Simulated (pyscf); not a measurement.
PySCF, gas phase, ωB97X-D3(BJ)/def2-SVP geometries.

**Question.** Estimate by transition-state theory the rate constant of H₃C–CH₂–O–Si(OH)(OH)–OH + water (H₂O) -> orthosilicic acid (HO–Si(OH)(OH)–OH) + ethanol (H₃C–CH₂–OH) (singlet surface; O–Si, H–O broken, O–Si, H–O formed) at 1200 K, with ωB97M-D3(BJ)/def2-TZVP energies (ideal gas, 1 atm, RRHO with modes under 100 cm⁻¹ raised to 100, one conformer, R ln 2 for chiral ones without a mode under 150 cm⁻¹; no tunnelling).

**Answer.** The electronic barrier is 20.8 kcal/mol and the thermal terms add +48.9, so ΔG‡ = 69.6 kcal/mol. With k_BT/h = 2.50e+13 s⁻¹ and RT = 2.385 kcal/mol, and a volume of 1.64e-19 cm³ per molecule at 1 atm, k = 8.5e-19 cm³ molecule⁻¹ s⁻¹. Wigner's tunnelling factor for 804i cm⁻¹ would be 1.04. A shift of 1 kcal/mol in the barrier changes k by a factor 1.5. On the reactant side the descent ends in a bound adduct (not fully relaxed), 8.2 kcal/mol under the separated species and 29.3 kcal/mol under the saddle at ωB97X-D3(BJ)/def2-TZVP. On the product side the descent ends in a bound adduct (not fully relaxed), 10.4 kcal/mol under the separated species and 30.9 kcal/mol under the saddle at ωB97X-D3(BJ)/def2-TZVP. One saddle was located; it need not be the lowest between these sides.
